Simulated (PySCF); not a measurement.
HCl$_{5}$Si$_{2}$, triplet, at the geometry of the source list (a higher spin typed on purpose: for a closed-shell molecule this is an excited state). Base run: PySCF with MP2/def2-SVP.

Input for PySCF:
```python
from pyscf import gto, scf, mp

mol = gto.M(
    atom='''
Cl    1.65900000   -1.91840000    0.81420000
Si    1.17790000   -0.19910000   -0.10660000
Cl    2.19790000    1.30160000    0.75540000
Si   -1.12390000    0.18820000    0.00540000
Cl   -1.83700000    0.34190000    1.89130000
Cl   -1.58630000    1.90450000   -0.96440000
Cl   -2.12550000   -1.31730000   -0.90570000
H     1.63790000   -0.30130000   -1.48950000
''',
    basis='def2-svp',
    spin=2,
    verbose=5,
)

mf = scf.UHF(mol)
mf.kernel()

pt = mp.MP2(mf, frozen=35)
pt.kernel()
print('E(MP2) = %.10f' % pt.e_tot)
```

Each row names what was changed in the base input (with any setting that the change needs).

| change | basis functions | E (Eh) | MP2 correlation (Eh) | SCF-reference HOMO (eV) | SCF-reference dipole (D) | core-seconds (rough) |
|---|---|---|---|---|---|---|
| base | 131 | -2875.90178 | -0.84318 | -5.12 | 0.75 | 20 |
| basis = STO-3G | 64 | -2844.77047 | -0.08804 | -3.24 | 2.37 | 1 |
| basis = 3-21G | 93 | -2862.10850 | -0.33199 | -5.41 | 1.66 | 4 |
| basis = pcseg-0 | 93 | -2872.51895 | -0.33453 | -5.48 | 1.69 | 3 |
| basis = 6-31G | 93 | -2875.85484 | -0.30823 | -5.41 | 1.71 | 9 |
| basis = 6-31G* | 128 | -2876.62570 | -0.79830 | -5.15 | 1.34 | 20 |
| basis = def2-SV(P) | 128 | -2875.89149 | -0.83541 | -5.13 | 0.73 | 10 |
| basis = cc-pVDZ | 131 | -2876.83443 | -0.84947 | -5.30 | 1.19 | 10 |
| basis = 6-31G** | 131 | -2876.63384 | -0.80475 | -5.15 | 1.35 | 20 |
| basis = pcseg-1 | 131 | -2876.56697 | -0.83063 | -5.00 | 1.48 | 20 |
| basis = pc-1 | 131 | -2876.71841 | -0.84896 | -5.13 | 1.43 | 20 |

Totals compare only among sets that treat the same electrons; sets with core potentials leave the core out.

Open shells are given as the SCF converged; they aren't shown to be the lowest states, and a large step between rows can be another state.
